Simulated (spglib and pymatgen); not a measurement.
An unreduced description of a crystal follows.

```xyz
8
Lattice="4.8227 -1.6420 1.7813 -0.2113 -1.4224 8.7594 5.8345 -3.5915 -2.6988" Properties=species:S:1:pos:R:3 pbc="T T T"
Cu     5.4737    -4.0908     4.7874
F      7.3160    -4.4938     4.3979
F      5.8414    -4.2618     6.6782
F      5.1060    -3.9198     2.8966
F      8.4542    -5.3298     6.9581
F      4.2414    -2.8563     0.4673
F      6.9174    -3.9029     0.3481
Sn     2.5565    -2.2951     6.1368
```

Question: Find the space group, the conventional cell and the occupied Wyckoff positions.

Answer: Triclinic, point group -1, Pearson symbol aP8; the primitive cell holds 8 atoms. Sites, in one of the equivalent choices of origin:

Space group P-1 (No. 2); a = 4.9895 Å, b = 5.0410 Å, c = 5.3970 Å, α = 63.57°, β = 89.79°, γ = 61.79°

| atom | site | symmetry | x | y | z |
|---|---|---|---|---|---|
| Cu | 1a | -1 | 0.0000 | 0.0000 | 0.0000 |
| Sn | 1f | -1 | 0.5000 | 0.0000 | 0.5000 |
| F | 2i | 1 | 0.2452 | 0.1418 | 0.7541 |
| F | 2i | 1 | 0.4073 | 0.4739 | 0.2638 |
| F | 2i | 1 | 0.1130 | 0.1309 | 0.2491 |

Coordinates from mp-4701 of the Materials Project (computed, not measured). By spglib and pymatgen, symprec 0.01 Å.
